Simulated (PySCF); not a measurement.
Gas-phase reaction: GaHCl₂ = GaCl + Cl + H

Computed with PySCF and rigid-rotor harmonic-oscillator thermochemistry at 1 bar. † marks an energy on the PBE0/def2-TZVP geometry and frequencies. MP2 and CCSD(T) freeze the core. Open shells (unrestricted): Cl (multiplicity 2, electronic degeneracy 6), H (multiplicity 2); the rest are closed-shell singlets. Spin-orbit splitting is ignored; it lowers the true energy and changes the entropy of Cl. Ga: all electrons, no relativistic terms. GaHCl₂: computed as isolated molecules; such fragments, hydroxides, amides, oligomers or adducts are transient or little studied in the gas. MP2 isn't extrapolated to the basis-set limit; its ΔH°(298 K) is 531.3 kJ in def2-SVP and 554.1 kJ in def2-TZVPP. CCSD(T) isn't extrapolated to the basis-set limit; its ΔH°(298 K) is 515.7 kJ in def2-SVP and 538.4 kJ in def2-TZVPP. The harmonic model lacks anharmonicity and excited electronic states, which grow with temperature; levels with a mode under 35 cm⁻¹ are left out.

| level | ΔE electronic, kJ | ΔH°(298 K), kJ | ΔS°(298 K), J/K | ΔG°(1400 K), kJ |
|---|---|---|---|---|
| BLYP/def2-TZVP† | 499 | 484 | 223 | 164 |
| CCSD(T)/def2-SVP† | 530 | 516 | 223 | 196 |
| MP2/def2-SVP† | 546 | 531 | 223 | 211 |
| PBE0/def2-QZVP† | 546 | 531 | 223 | 211 |
| r2SCAN/def2-TZVP† | 564 | 550 | 223 | 230 |
| ωB97X-V/def2-TZVP† | 563 | 548 | 223 | 228 |
ΔH° is lowest at BLYP/def2-TZVP† and highest at r2SCAN/def2-TZVP†. No reference value is set beside these.
